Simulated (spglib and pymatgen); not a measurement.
Simulated powder pattern, Co Kα, λ = 1.79026 Å (kinematic, ideal powder, no thermal factors, no anomalous dispersion; the 14 strongest lines at most, above 1 %, up to 2θ = 90°):

```csv
2θ (°),I/Imax (%)
11.16,100
22.42,65
29.81,83
30.44,52
36.35,67
41.04,25
44.69,80
50.56,39
58.54,21
60.69,28
66.93,17
72.84,18
78.44,16
89.21,20
```

### Question
Pick the candidate that matches the pattern.
A. VGe2, P6₂22 (No. 180), a = b = 4.7742 Å, c = 6.5840 Å, α = β = 90.00°, γ = 120.00°
B. V3Ge, Pm-3n (No. 223), a = b = c = 4.7402 Å, α = β = γ = 90.00°
C. VI3, P6₃/mmc (No. 194), a = b = 10.6313 Å, c = 3.6704 Å, α = β = 90.00°, γ = 120.00°
D. VSi2, P6₂22 (No. 180), a = b = 4.5348 Å, c = 6.3189 Å, α = β = 90.00°, γ = 120.00°

### Answer
C, VI3, P6₃/mmc (No. 194), a = b = 10.6313 Å, c = 3.6704 Å, α = β = 90.00°, γ = 120.00°

Other candidates: V3Ge, DFT-relaxed, Materials Project mp-1221; VSi2, DFT-relaxed, Materials Project mp-10711; VGe2, DFT-relaxed, Materials Project mp-1084800.

Structure: Materials Project mp-865493, relaxed with DFT. By spglib and pymatgen, symprec 0.01 Å.
